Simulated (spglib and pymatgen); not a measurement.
Total pair distribution g(r) of the ideal crystal, all pairs weighted alike, broadened by a Gaussian of σ = 0.08 Å:

(r (Å), g(r)): (2.4, 0.00); (2.5, 0.03); (2.6, 0.65); (2.7, 3.29); (2.8, 3.51); (2.9, 0.79); (3.0, 0.13); (3.1, 1.58); (3.2, 5.66); (3.3, 4.74); (3.4, 1.52); (3.5, 0.29); (3.6, 0.02); (3.7, 0.00); (3.8, 0.00); (3.9, 0.00); (4.0, 0.00); (4.1, 0.00); (4.2, 0.00); (4.3, 0.00); (4.4, 0.00); (4.5, 0.01); (4.6, 0.25); (4.7, 1.76); (4.8, 2.64); (4.9, 1.21); (5.0, 2.38); (5.1, 2.98); (5.2, 0.80); (5.3, 0.13); (5.4, 1.10); (5.5, 3.04); (5.6, 1.77); (5.7, 0.22); (5.8, 0.01); (5.9, 0.01); (6.0, 0.19)

Question: Pick the candidate that matches the pair distribution.
A) HoIr, Pm-3m (No. 221), a = b = c = 3.3899 Å, α = β = γ = 90.00°
B) HoAu, Pm-3m (No. 221), a = b = c = 3.5562 Å, α = β = γ = 90.00°
C) HoAl2, Fd-3m, origin choice 1 (No. 227), a = b = c = 7.8030 Å, α = β = γ = 90.00°
D) HoAl3, Pm-3m (No. 221), a = b = c = 4.2149 Å, α = β = γ = 90.00°

Answer: C, HoAl2, Fd-3m, origin choice 1 (No. 227), a = b = c = 7.8030 Å, α = β = γ = 90.00°

Other candidates: HoAl3, DFT-relaxed, Materials Project mp-1877; HoIr, DFT-relaxed, Materials Project mp-11476; HoAu, DFT-relaxed, Materials Project mp-11245.

Structure: Materials Project mp-391, relaxed with DFT. Worked out with spglib and pymatgen to 0.01 Å.
